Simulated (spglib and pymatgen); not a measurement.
# ScCd in Pm-3m

```cif
data_CdSc
_chemical_formula_sum 'Sc1 Cd1'
_space_group_name_H-M_alt 'Pm-3m'
_space_group_IT_number 221
_space_group_name_Hall '-P 4 2 3'
_cell_length_a 3.52626
_cell_length_b 3.52626
_cell_length_c 3.52626
_cell_angle_alpha 90.000
_cell_angle_beta 90.000
_cell_angle_gamma 90.000
loop_
_atom_site_label
_atom_site_type_symbol
_atom_site_symmetry_multiplicity
_atom_site_Wyckoff_symbol
_atom_site_fract_x
_atom_site_fract_y
_atom_site_fract_z
_atom_site_occupancy
Sc1 Sc 1 b 0.50000 0.50000 0.50000 1
Cd1 Cd 1 a 0.00000 0.00000 0.00000 1
```

### Question
Decompose the zone-centre vibrations into irreducible representations and say which are IR or Raman active.

### Answer
Point group m-3m, 2 atoms in the primitive cell, 6 modes. Γ = 2T1u. Acoustic: T1u. IR active: T1u. Raman active: none. Silent: none. (Labels as in phonopy's character tables, standard setting.)

The structure is the DFT-relaxed one (GGA, GGA+U or r2SCAN) of Materials Project entry mp-1211. Analysis: spglib and pymatgen, 0.01 Å.
